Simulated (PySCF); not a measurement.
Gas-phase reaction: 2 C3H8 → 4 CH3 + C2H4

Computed with PySCF (xtb for GFN2) and rigid-rotor harmonic-oscillator thermochemistry at 1 bar. Table values come from the NASA 1993 polynomials. † marks an energy on the PBE0/def2-TZVP geometry and frequencies; other levels use their own. MP2 freezes the core. Open shells (unrestricted): CH3 (multiplicity 2); the rest are closed-shell singlets. GFN2 has no spin-polarisation term. MP2 isn't extrapolated to the basis-set limit.

```json
[
 {"level": "table", "ΔH°(298 K), kJ": "849.5"},
 {"level": "GFN2-xTB", "ΔH°(298 K), kJ": "?"},
 {"level": "HF/def2-TZVP†", "ΔH°(298 K), kJ": "?"},
 {"level": "M06-2X/def2-TZVP†", "ΔH°(298 K), kJ": "859.7"},
 {"level": "MP2/def2-SVP†", "ΔH°(298 K), kJ": "885.2"},
 {"level": "PBE0/def2-TZVP", "ΔH°(298 K), kJ": "?"},
 {"level": "r2SCAN/def2-TZVP†", "ΔH°(298 K), kJ": "?"},
 {"level": "ωB97M-V/def2-TZVP†", "ΔH°(298 K), kJ": "860.9"}
]
```

**Question.** Complete the blanks.

**Answer.** 
- GFN2-xTB, ΔH°(298 K), kJ: 1179.4
- HF/def2-TZVP†, ΔH°(298 K), kJ: 558.2
- PBE0/def2-TZVP, ΔH°(298 K), kJ: 843.4
- r2SCAN/def2-TZVP†, ΔH°(298 K), kJ: 785.8
